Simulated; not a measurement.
A run for the program: R-wB97M-V/def2-TZVPP on C3H4O (SMILES C=CC=O), a point of a torsion scan.

Input for the program:
```yaml
crystal:
  periodic: [false, false, false]
  atoms:
    - {symbol: C, position_ang: [1.22767935, 0.04393425, -0.08493622]}
    - {symbol: C, position_ang: [0.04124692, -0.42951103, 0.26071019]}
    - {symbol: C, position_ang: [-1.22932675, 0.19216484, -0.15658364]}
    - {symbol: O, position_ang: [-1.60554555, 0.36015133, -1.28299719]}
    - {symbol: H, position_ang: [1.31826415, 0.87961527, -0.75912023]}
    - {symbol: H, position_ang: [2.14503798, -0.38411424, 0.28273930]}
    - {symbol: H, position_ang: [-0.06239970, -1.23910658, 0.97178933]}
    - {symbol: H, position_ang: [-1.87378579, 0.46287885, 0.70855489]}
basis:
  gaussian:
    orbitals: def2-TZVPP
hamiltonian:
  xc: {name: wB97M-V}
scf: {lower_state_search: off}
```

The head of its log:

```
WARN dft: RAYON_NUM_THREADS=2 ignored (pool sized by the plan → 2); use --threads N
Functional definition: wB97M-V
these checks for a lower state are left out or cut short: stability, starts, cluster_reference, orbital_swaps, neighbouring_geometries, increment
integrals: 0.09 GiB planned
927 factors; their error is unknown
integrals: 0.13 GiB planned
228 factors; integrals over basis functions are off by at most 1.1e-5 eV
mean field: 0.92 GiB planned
mean field evaluation 1: about -5217.7108 eV, gradient 4.7e1 eV
mean field evaluation 2: about -5217.6941 eV, gradient 5.1e1 eV
```

**Question.** Predict the final total energy.

**Answer.** -191.9040 hartree.
